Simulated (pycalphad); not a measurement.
Phase fractions of Al-0.5Mg-0.82Cu (at.%)

All values are pycalphad results on the COST 507 light-alloy database (1999) (1 atm), not direct measurements. These are 1990s assessments: newer ones move some temperatures and phases. Phase fractions are per mole of atoms. Kinetics are ignored, which matters at the lower temperatures.

| T (°C) | liquid | fcc | ALCU_THETA | SPHASE |
|---|---|---|---|---|
| 677 | 1.000 | - | - | - |
| 627 | 0.090 | 0.910 | - | - |
| 427 | - | (withheld) | - | - |
| 377 | - | 0.991 | 0.009 | - |
| 327 | - | 0.984 | 0.016 | - |
| 277 | - | 0.980 | 0.020 | 0.001 |
| 227 | - | 0.975 | 0.016 | 0.009 |
| 177 | - | 0.973 | 0.013 | 0.015 |
| 127 | - | 0.971 | (withheld) | (withheld) |
| 77 | - | 0.971 | 0.010 | 0.019 |

Q: Some entries are withheld; supply them.

A: 
- 427, fcc: 1.000
- 127, ALCU_THETA: 0.011
- 127, SPHASE: 0.018

Database names, with the compositions (at.%) that they take in these runs: ALCU_THETA: Al 67 Cu 33; SPHASE: Al 50 Mg 25 Cu 25.
